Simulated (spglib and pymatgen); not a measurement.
# La₂In in P6₃/mmc

Space group P6₃/mmc (No. 194); a = 5.6538 Å, b = 5.6538 Å, c = 7.1569 Å, α = 90.00°, β = 90.00°, γ = 120.00°

```tsv
atom	site	symmetry	x	y	z
La	2a	-3m.	0.0000	0.0000	0.0000
La	2d	-6m2	0.6667	0.3333	0.2500
In	2c	-6m2	0.3333	0.6667	0.2500
```

Task: List all atoms of the conventional cell.

Result: 6 atoms, in fractional coordinates:

```csv
atom,x,y,z
La,0.0000,0.0000,0.0000
La,0.0000,0.0000,0.5000
La,0.3333,0.6667,0.7500
La,0.6667,0.3333,0.2500
In,0.3333,0.6667,0.2500
In,0.6667,0.3333,0.7500
```

Coordinates from mp-20760 of the Materials Project (computed, not measured). (spglib and pymatgen; tolerance 0.01 Å.)
